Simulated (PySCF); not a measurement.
Gas-phase reaction: TaCl₄NH₂ + NH₂ → TaCl₃NH + NH₃ + Cl

Computed with PySCF and rigid-rotor harmonic-oscillator thermochemistry at 1 bar. † marks an energy on the PBE0/def2-TZVP geometry and frequencies. CCSD(T) freezes the core. Open shells (unrestricted): NH₂ (multiplicity 2), Cl (multiplicity 2); the rest are closed-shell singlets. Spin-orbit splitting is ignored; it lowers the true energy and changes the entropy of Cl. Ta: scalar-relativistic def2 core potential, no spin-orbit coupling. TaCl₄NH₂, TaCl₃NH: computed as isolated molecules; such fragments, hydroxides, amides, oligomers or adducts are transient or little studied in the gas. CCSD(T) isn't extrapolated to the basis-set limit.

CCSD(T)/def2-SVP† gives ΔH°(298 K) = 80 kJ.

Problem. What do BLYP/def2-TZVP†, ωB97X-V/def2-TZVP†, PBE0/def2-QZVP† give?

Solution. BLYP/def2-TZVP†: 83 kJ; ωB97X-V/def2-TZVP†: 110 kJ; PBE0/def2-QZVP†: 112 kJ. For scale, ΔH°(298 K) is 80 kJ at this level, 113 kJ at ωB97M-V/def2-TZVP†, and runs from 57 to 143 kJ over the 16 levels computed.
